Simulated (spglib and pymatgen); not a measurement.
Simulated powder pattern, Cu Kα, λ = 1.54184 Å (kinematic, ideal powder, no thermal factors, no anomalous dispersion; the 14 strongest lines at most, above 1 %, up to 2θ = 90°):

```csv
2θ (°),I/Imax (%)
29.57,100
36.91,44
37.88,16
46.96,21
47.19,45
56.68,15
58.76,15
61.38,9.3
62.04,21
76.77,12
80.88,8.3
87.11,6.7
87.62,6.3
87.79,7.2
```

Q: Which structure gives this pattern?
A. Ho2Mn12P7, P-6 (No. 174), a = b = 9.2930 Å, c = 3.5910 Å, α = β = 90.00°, γ = 120.00°
B. SrMn7O12, Im-3 (No. 204), a = b = c = 7.3987 Å, α = β = γ = 90.00°
C. Tb2Mn12P7, P-6 (No. 174), a = b = 9.3147 Å, c = 3.6048 Å, α = β = 90.00°, γ = 120.00°
D. Sr(MnP)2, P-3m1 (No. 164), a = b = 3.8517 Å, c = 7.1258 Å, α = β = 90.00°, γ = 120.00°

A: D, Sr(MnP)2, P-3m1 (No. 164), a = b = 3.8517 Å, c = 7.1258 Å, α = β = 90.00°, γ = 120.00°

Other candidates: SrMn7O12, DFT-relaxed, Materials Project mp-1105343; Ho2Mn12P7, DFT-relaxed, Materials Project mp-1192228; Tb2Mn12P7, DFT-relaxed, Materials Project mp-1191573.

Coordinates from mp-5589 of the Materials Project (computed, not measured). By spglib and pymatgen, symprec 0.01 Å.
